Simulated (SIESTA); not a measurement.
SIESTA run on CdTe (Imm2, 2 atoms in the cell): self-consistent single point.

Method of the run: GGA PBE, numerical atomic orbitals DZP, PseudoDojo PBE standard norm-conserving potentials (rewritten from UPF to PSML) run with SIESTA 5.4.2.

The change in words: 1 x 1 x 1 supercell, one Cd atom moved by 0.02 angstrom along z. Reference geometry:
```yaml
crystal:
  lattice:
    - [0.00000, 3.24972, 3.24972]
    - [3.24972, 0.00000, 3.24972]
    - [3.24972, 3.24972, 0.00000]
  atoms:
    - { symbol: Cd, position: [0.00000, 0.00000, 0.00000] }
    - { symbol: Te, position: [0.25000, 0.25000, 0.25000] }
```

Reference input (self-consistent single point, DFT, GGA PBE, numerical atomic orbitals DZP, PseudoDojo PBE standard norm-conserving potentials (rewritten from UPF to PSML)): XC.functional = GGA; XC.authors = PBE; potentials = PseudoDojo PBE standard; PAO.BasisSize = DZP; PAO.EnergyShift = 0.01 Ry; MeshCutoff = 350 Ry; kgrid.MonkhorstPack = 7 7 7; OccupationFunction = FD; ElectronicTemperature = 50 meV; MaxSCFIterations = 150; SCF.Mixer.Method = Broyden; SCF.Mixer.Weight = 0.25. This run's input differs from it in these lines:

```diff
@@ -18,3 +18,3 @@
 %block AtomicCoordinatesAndAtomicSpecies
-     0.000000000    0.000000000    0.000000000  1
+     0.003077000    0.003077000   -0.003077000  1
      0.250000000    0.250000000    0.250000000  2
```

Log, with long lists cut:

```
        iscf     Eharris(eV)        E_KS(eV)     FreeEng(eV)     dDmax    Ef(eV) dHmax(eV)
   scf:    1    -7611.463374    -7617.653438    -7617.653438  1.379351 -2.578120 13.011892
   scf:    2    -7621.949268    -7620.149650    -7620.149651  0.265421 -2.899873  4.903406
   scf:    3    -7620.707678    -7620.518101    -7620.518102  0.153224 -3.119051  0.878679
   scf:    4    -7620.512501    -7620.519765    -7620.519766  0.037847 -3.293389  0.612660
   scf:    5    -7620.528823    -7620.525285    -7620.525286  0.017483 -3.274428  0.130588
   [... 4 lines left out ...]
   scf:   10    -7620.525662    -7620.525662    -7620.525663  0.000158 -3.276136  0.000421
   scf:   11    -7620.525662    -7620.525662    -7620.525663  0.000016 -3.276191  0.000319
   scf:   12    -7620.525662    -7620.525662    -7620.525663  0.000011 -3.276228  0.000243
   scf:   13    -7620.525662    -7620.525662    -7620.525663  0.000009 -3.276266  0.000180
SCF Convergence by DM+H criterion
max |DM_out - DM_in|         :     0.0000091859
max |H_out - H_in|      (eV) :     0.0001803337
SCF cycle converged after 13 iterations

Using DM_out to compute the final energy and forces

siesta: E_KS(eV) =            -7620.5257

siesta: E_KS - E_eggbox =     -7620.5257

siesta: Atomic forces (eV/Ang):
     1   -0.000058   -0.000058   -0.113652
     2    0.000056    0.000056    0.112856
   Tot   -0.000003   -0.000003   -0.000796
   Max    0.113652
   Res    0.065388    sqrt( Sum f_i^2 / 3N )
   Max    0.113652    constrained

Stress tensor Voigt[x,y,z,yz,xz,xy] (kbar):       -7.04       -7.04       -6.71       -0.21       -0.21       -3.74
(Free)E + p*V (eV/cell)    -7620.2289
Target enthalpy (eV/cell)    -7620.5257

siesta: Program's energy decomposition (eV):
siesta: FreeEng =     -7620.525663

   [... lines left out ...]
siesta: Cell volume =         68.638507 Ang**3
siesta:           6.92717230          5.51152982  kBar
   [... lines left out ...]
               5dxz    5dx2-y2
   2 16.160   1.631   0.100   1.318   1.319   1.318   0.079   0.079   0.079
              2.003   2.003   2.002   2.003   2.002   0.053   0.053   0.032

              0.053   0.032

mulliken: Qtot =       36.000

Mulliken Atomic Populations:
Atom #   charge [q] valence [e]  Species
     1     0.159872   19.840128  Cd
     2    -0.159872   16.159872  Te
 Total     0.000000
```

The run converged in 13 iterations. Against the reference run the free energy is nearly the same (within 1 meV/atom), the pressure stays at 0.69 GPa, the largest force goes from 0.000 to 0.114 eV/Å and the gap on the mesh goes from 0.932 to 0.913 eV.

The starting cell has typed, rounded lattice constants, without a prior relaxation at this level. Its lattice was rescaled by up to half a per cent. For this run, on top of that: 1 x 1 x 1 supercell, one Cd atom moved by 0.02 angstrom along z. Spin-orbit coupling is off. Values carry the incompleteness of an atom-centred basis.
